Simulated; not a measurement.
System: KCoF3, space group Pm-3m.

```cif
data_structure
_symmetry_space_group_name_H-M 'P 1'
_symmetry_Int_Tables_number 1
_cell_length_a 8.1420
_cell_length_b 5.7573
_cell_length_c 5.7573
_cell_angle_alpha 60.000
_cell_angle_beta 45.000
_cell_angle_gamma 45.000
_cell_volume 134.94
loop_
_atom_site_label
_atom_site_type_symbol
_atom_site_fract_x
_atom_site_fract_y
_atom_site_fract_z
_atom_site_occupancy
K1 K 0.00000 0.00000 0.00000 1
K2 K 0.50000 0.00000 0.00000 1
Co3 Co 0.75000 0.50000 0.50000 1
Co4 Co 0.25000 0.50000 0.50000 1
F5 F 0.50000 0.50000 0.50000 1
F6 F 0.00000 0.50000 0.50000 1
F7 F 0.00000 0.00000 0.50000 1
F8 F 0.50000 0.00000 0.50000 1
F9 F 0.00000 0.50000 0.00000 1
F10 F 0.50000 0.50000 0.00000 1
```

Computed with an electronic-structure code: PBEsol with U = 5.6 eV on Co d; plane-wave spin-polarised DFT, collinear, default PAW files, exchange couplings from one run's states. Run with cutoff 420 eV, 4×8×8 k-mesh, Fermi-Dirac occupations, smearing width 0.1 eV, search for lower states off, 4×8×8 mesh for the sums, bands up to c94, rigid moments, PAW set soft 2, starting moments 0 0 2.5 -2.5 0 0 0 0 0 0 μB. Functional: PBEsol with U = 5.6 eV on Co d. Couplings at rigid moments, which can miss size and sign. The cell is a database entry; whether it is the phase that this substance takes at low temperature was not checked, so the results belong to this structure alone. The program's own search for lower states was off in the run that this rests on.

In doubt: couplings from runs with rigid moments are approximate, which bears on exchange couplings and what follows from them.

Give the J_ij at this level of theory.

Overlap falls with distance, and the strongest term is that of the nearest shell. The strongest coupling is negative, which favours opposed moments, and the two atoms that it joins are opposed in this run. The largest J_ij, -3.99 meV, joins Co and Co at 4.07 Å; values above a tenth of it reach out to 4.07 Å.

Table of the J_ij, nearest shells first. Convention: E = -sum over ordered pairs i != j of J_ij e_i.e_j, unit vectors, each pair twice; J > 0 favours parallel moments.

```
from  to  distance (Å)  count  J_ij (meV)
 Co3  Co          4.07      6       -3.99
 Co3  Co          5.76      6     -0.0539
 Co3  Co          5.76      6     -0.0503
 Co3  Co          7.05      8     -8.3e-4
 Co3  Co          8.14      6      0.0160
 Co3  Co          9.10     24      1.1e-4
 Co3  Co          9.97     24           0
```

Measured cost of this study's runs, whether or not they are used above (KCoF3, cutoff 420 eV), all on 4 threads of Arm Neoverse N1, shared host:

| run | level | atoms | k-mesh | runs | wall time |
| --- | --- | --- | --- | --- | --- |
| SCF | PBEsol+U, spin-polarised | 5 | 8×8×8 | 2 | 21 to 94 s each |
| SCF | PBEsol+U, spin-polarised | 10 | 4×8×8 | 1 | 22 s |
| SCF | PBEsol+U, spin-polarised | 10 | 8×8×4 | 1 | 33 s |
| SCF | PBEsol+U, spin-polarised | 10 | 8×4×8 | 1 | 54 s |
| SCF, exchange couplings and bands, from a saved state | PBEsol+U, spin-polarised | 10 | 4×8×8 | 8 | 3.1 to 24 min each |
| SCF, exchange couplings and bands, from a saved state | PBEsol+U, spin-polarised | 10 | 8×4×8 | 1 | 5 min |
| SCF, exchange couplings and bands, from a saved state | PBEsol, spin-polarised | 10 | 4×8×8 | 1 | 3.5 min |

Each time is that of one step. Some steps read the files of earlier runs, which need not all be listed here.

[Logs and program files are shortened in this print: banners, set-up blocks, solver, clock and traceback lines can be left out without a mark of their own.]

[Logs are printed without paths, hosts, clocks, repeated set-up lines and the standing remarks that a program may print on its own settings, such as how far it seeks lower states.]

[Hosts, paths, dates, database ids (printed as entryN), source tags and the programs' standing remarks are cut or masked in the printed files.]

[Where a cell is said to come from a database of computed structures, the database is the Materials Project.]
